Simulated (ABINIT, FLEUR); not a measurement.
An ABINIT input for a self-consistent single point of Ti₃Sn (P1, 4 atoms in the cell) (DFT, PBEsol, plane waves, PAW (JTH v2.0 PBE PAW, files made for PBE)):

```
# Ti3Sn, JTH v2.0 PBE PAW
pp_dirpath "./"
pseudos "Ti.GGA_PBE-JTH.xml, Sn.GGA_PBE-JTH.xml"
acell 4.1569300000 4.1569300000 4.1569300000 Angstrom
rprim
         1.0000000000    0.0000000000    0.0000000000
         0.0000000000    1.0000000000    0.0000000000
         0.0000000000    0.0000000000    1.0000000000
natom 4
ntypat 2
znucl 22 50
typat 1 1 1 2
xcart
         2.0511248714    2.0538060912    0.0110408061
         0.0073369815    2.0716642625    2.0257592845
         2.1369821036    0.0604667038    2.1237755370
         4.1184160435    4.1279229425    4.1532843724
      Angstrom
ecut 30 Ha
pawecutdg 60 Ha
pawxcdev 0
ixc -116133
occopt 3
tsmear 0.136 eV
nband 33
kptopt 1
ngkpt 5 5 5
nshiftk 1
shiftk 0 0 0
nstep 80
tolvrs 1.0e-10
prtwf 0
prtden 0
prtvol 1
enunit 2
```

Write the same calculation as an input for FLEUR.

This is the input that was run; spellings and numerical settings could be chosen otherwise.

Input of the input generator:

```
scf Ti3Sn
&input film=f /
4.1569300000 0.0000000000 0.0000000000
0.0000000000 4.1569300000 0.0000000000
0.0000000000 0.0000000000 4.1569300000
1.8897261246
1.0 1.0 1.0

4
22 0.4934230000 0.4940680000 0.0026560000
22 0.0017650000 0.4983640000 0.4873210000
22 0.5140770000 0.0145460000 0.5109000000
50 -0.0092650000 -0.0069780000 -0.0008770000

&comp jspins=1 /
&exco xctyp='PBEs' /
&kpt div1=5 div2=5 div3=5 /
&end /
```

```xml
<?xml version="1.0" encoding="UTF-8" standalone="no"?>
<fleurInput fleurInputVersion="0.39">
   <comment>
      scf Ti3Sn                                                                                           
   </comment>
   <calculationSetup>
      <cutoffs Kmax="4.0" Gmax="16.0" GmaxXC="16.0" numbands="0"/>
      <scfLoop itmax="80" minDistance="0.00001" maxIterBroyd="40" imix="Anderson" alpha="0.05" precondParam="0.0" spinf="2.0"/>
      <coreElectrons ctail="T" frcor="F" kcrel="0" coretail_lmax="0"/>
      <xcFunctional name="PBEs" relativisticCorrections="F"/>
      <magnetism jspins="1"/>
      <soc l_soc="F" theta="0.0" phi="0.0" spav="F"/>
      <expertModes spex="0" secvar="F"/>
      <geometryOptimization l_f="T" forcealpha="1.0" forcemix="BFGS" epsdisp="0.00001" epsforce="0.00001"/>
      <ldaU l_linMix="F" mixParam="0.05" spinf="1.0"/>
   </calculationSetup>
   <cell>
      <bzIntegration valenceElectrons="50.0" mode="hist" fermiSmearingEnergy="0.00499791">
         <kPointListSelection listName="default-1"/>
         <!-- k-points included here -->
         <xi:include xmlns:xi="http://www.w3.org/2001/XInclude" href="kpts.xml"> </xi:include>
      </bzIntegration>
      <!-- symmetry operations included here -->
      <xi:include xmlns:xi="http://www.w3.org/2001/XInclude" href="sym.xml"> </xi:include>
      <bulkLattice scale="1.0">
         <bravaisMatrix>
            <row-1>    7.8554592191334773     0.0000000000000000     0.0000000000000000</row-1>
            <row-2>    0.0000000000000000     7.8554592191334773     0.0000000000000000</row-2>
            <row-3>    0.0000000000000000     0.0000000000000000     7.8554592191334773</row-3>
         </bravaisMatrix>
      </bulkLattice>
   </cell>
   <atomSpecies>
      <species name="Titanium (Ti)" element="Ti" atomicNumber="22">
         <mtSphere radius="2.50" gridPoints="863" logIncrement="0.014"/>
         <atomicCutoffs lmax="10" lnonsphr="8"/>
         <electronConfig flipSpins="F">
            <coreConfig>(1s1/2) (2s1/2) (2p1/2) (2p3/2)</coreConfig>
            <valenceConfig>(3s1/2) (3p1/2) (3p3/2) (4s1/2) (3d3/2) (3d5/2)</valenceConfig>
            <stateOccupation state="(3d3/2)" spinUp="0.4" spinDown="0.4"/>
            <stateOccupation state="(3d5/2)" spinUp="0.6" spinDown="0.6"/>
         </electronConfig>
         <energyParameters s="4" p="4" d="3" f="4"/>
         <lo type="SCLO" l="0" n="3" eDeriv="0"/>
         <lo type="SCLO" l="1" n="3" eDeriv="0"/>
      </species>
      <species name="Tin (Sn)" element="Sn" atomicNumber="50">
         <mtSphere radius="2.50" gridPoints="863" logIncrement="0.015"/>
         <atomicCutoffs lmax="10" lnonsphr="8"/>
         <electronConfig flipSpins="F">
            <coreConfig>(1s1/2) (2s1/2) (2p1/2) (2p3/2) (3s1/2) (3p1/2) (3p3/2) (4s1/2) (3d3/2) (3d5/2) (4p1/2) (4p3/2)</coreConfig>
            <valenceConfig>(5s1/2) (4d3/2) (4d5/2) (5p1/2) (5p3/2)</valenceConfig>
            <stateOccupation state="(5p1/2)" spinUp="0.3333333333333" spinDown="0.3333333333333"/>
            <stateOccupation state="(5p3/2)" spinUp="0.6666666666667" spinDown="0.6666666666667"/>
         </electronConfig>
         <energyParameters s="5" p="5" d="5" f="4"/>
         <lo type="SCLO" l="2" n="4" eDeriv="0"/>
      </species>
   </atomSpecies>
   <atomGroups>
      <atomGroup species="Titanium (Ti)">
         <relPos label="                   1">.4934230000 .4940680000 .0026560000</relPos>
         <force calculate="T" relaxXYZ="TTT"/>
      </atomGroup>
      <atomGroup species="Titanium (Ti)">
         <relPos label="                   2">.0017650000 .4983640000 .4873210000</relPos>
         <force calculate="T" relaxXYZ="TTT"/>
      </atomGroup>
      <atomGroup species="Titanium (Ti)">
         <relPos label="                   3">-.4859230000 .0145460000 -.4891000000</relPos>
         <force calculate="T" relaxXYZ="TTT"/>
      </atomGroup>
      <atomGroup species="Tin (Sn)">
         <relPos label="                   4">-.0092650000 -.0069780000 -.0008770000</relPos>
         <force calculate="T" relaxXYZ="TTT"/>
      </atomGroup>
   </atomGroups>
   <output dos="F" band="F" slice="F">
      <checks vchk="F" cdinf="F"/>
      <bandDOS minEnergy="-.5*Htr" maxEnergy="0.5*Htr" sigma="0.015" storeEVData="T"/>
      <vacuumDOS vacdos="F" integ="F" star="F" nstars="0" locx1="0.0" locy1="0.0" locx2="0.0" locy2="0.0" nstm="0" tworkf="0.0"/>
      <unfoldingBand unfoldBand="F" supercellX="1" supercellY="1" supercellZ="1"/>
      <plotting iplot="0" polar="F">
         <plot TwoD="T" vec1="  1.0  0.0  0.0" vec2="  0.0  1.0  0.0" vec3="  0.0  0.0  1.0" zero="  0.0  0.0  0.0" file="plot"/>
      </plotting>
      <chargeDensitySlicing numkpt="0" minEigenval="0.0" maxEigenval="0.0" nnne="0" pallst="F"/>
      <specialOutput eonly="F"/>
      <magneticCircularDichroism mcd="F" energyLo="-10.0" energyUp="0.0"/>
   </output>
  <!-- We include the file relax.xml here to enable relaxations (see documentation) -->
  <xi:include xmlns:xi="http://www.w3.org/2001/XInclude" href="relax.xml"> <xi:fallback/> </xi:include>
</fleurInput>
```

Basis, cutoffs, solver keys and any potentials are the target program's own. This input uses DFT, PBEsol, all-electron FLAPW (FLEUR), scalar-relativistic valence.

The starting cell comes from a database of computed structures (which also holds hypothetical and non-ambient phases and stackings), without a prior relaxation at this level. Its atoms were displaced at random from the sites of space group no. 221.
